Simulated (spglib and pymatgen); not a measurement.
Space group C2/c (No. 15); a = 10.0099 Å, b = 5.7025 Å, c = 18.8928 Å, α = 90.00°, β = 96.18°, γ = 90.00°

| atom | site | symmetry | x | y | z |
|---|---|---|---|---|---|
| K | 8f | 1 | 0.0945 | 0.7279 | 0.0774 |
| Na | 8f | 1 | 0.2817 | 0.1919 | 0.1723 |
| Na | 4c | -1 | 0.2500 | 0.2500 | 0.0000 |
| P | 8f | 1 | 0.0678 | 0.2292 | 0.3987 |
| P | 4e | 2 | 0.0000 | 0.0956 | 0.2500 |
| O | 8f | 1 | 0.0730 | 0.2243 | 0.0769 |
| O | 8f | 1 | 0.3489 | 0.0590 | 0.5734 |
| O | 8f | 1 | 0.3575 | 0.4952 | 0.0937 |
| O | 8f | 1 | 0.0452 | 0.2865 | 0.3113 |
| O | 8f | 1 | 0.1205 | 0.0422 | 0.7308 |

Question: Do the factor-group analysis of the Γ-point phonons.

Answer: Point group 2/m, 36 atoms in the primitive cell, 108 modes. Γ = 25Ag + 26Bg + 28Au + 29Bu. Acoustic: Au + 2Bu. IR active: 27Au + 27Bu. Raman active: 25Ag + 26Bg. Silent: none. (Labels as in phonopy's character tables, standard setting.)

Structure: Materials Project mp-1019781, relaxed with DFT. Analysis: spglib and pymatgen, 0.01 Å.
